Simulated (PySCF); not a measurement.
Gas-phase reaction: 3 CH2FCF3 + 2 CH3 → 4 CH3CF3

Method: PySCF energies plus ideal-gas RRHO corrections (1 bar). † marks an energy on the PBE0/def2-TZVP geometry and frequencies; other levels use their own. CCSD(T) freezes the core. 6-31G* has spherical d functions here. Open shells (unrestricted): CH3 (multiplicity 2); the rest are closed-shell singlets. CCSD(T) isn't extrapolated to the basis-set limit; its ΔH°(298 K) is -587.4 kJ in def2-SVP and -568.8 kJ in def2-TZVPP. The harmonic model lacks anharmonicity and excited electronic states, which grow with temperature; levels with a mode under 35 cm⁻¹ are left out. Internal rotation in CH2FCF3, CH3CF3 is treated as a harmonic vibration of one conformer, which makes the entropy rough.

```csv
level,"ΔE electronic, kJ","ΔH°(298 K), kJ","ΔS°(298 K), J/K","ΔG°(800 K), kJ"
CCSD(T)/def2-SVP†,-612,-587,-192,-430
HF/6-31G*,-498,-468,-201,-302
HF/def2-TZVP†,-466,-441,-192,-284
PBE0/def2-TZVP,-597,-572,-192,-415
LDA/def2-TZVP†,-699,-674,-192,-517
```
ΔH° is lowest at LDA/def2-TZVP† and highest at HF/def2-TZVP†. No reference value is set beside these.
